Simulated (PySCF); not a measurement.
Gas-phase reaction: 3 SiO + 5 H2SiO ⇌ 4 SiO2 + 2 Si2H5

Energies from PySCF, thermal terms from the rigid-rotor harmonic-oscillator model, ideal gas at 1 bar. † marks an energy on the PBE0/def2-TZVP geometry and frequencies. MP2 and CCSD(T) freeze the core. Open shells (unrestricted): Si2H5 (multiplicity 2); the rest are closed-shell singlets. H2SiO, Si2H5: computed as isolated molecules; such fragments, hydroxides, amides, oligomers or adducts are transient or little studied in the gas. MP2 isn't extrapolated to the basis-set limit. CCSD(T) isn't extrapolated to the basis-set limit. Warning, large T1 diagnostic: H2SiO, SiO, SiO2 (CCSD(T)/def2-TZVPP†).

MP2/def2-TZVPP† gives ΔH°(298 K) = 102 kJ.

**Question.** What do PBE/def2-TZVP†, CCSD(T)/def2-TZVPP†, HF/def2-TZVP† give?

**Answer.** PBE/def2-TZVP†: 43 kJ; CCSD(T)/def2-TZVPP†: 128 kJ; HF/def2-TZVP†: 122 kJ. For scale, ΔH°(298 K) is 102 kJ at this level, 163 kJ at ωB97M-V/def2-TZVP†, and runs from 5 to 173 kJ over the 20 levels computed.
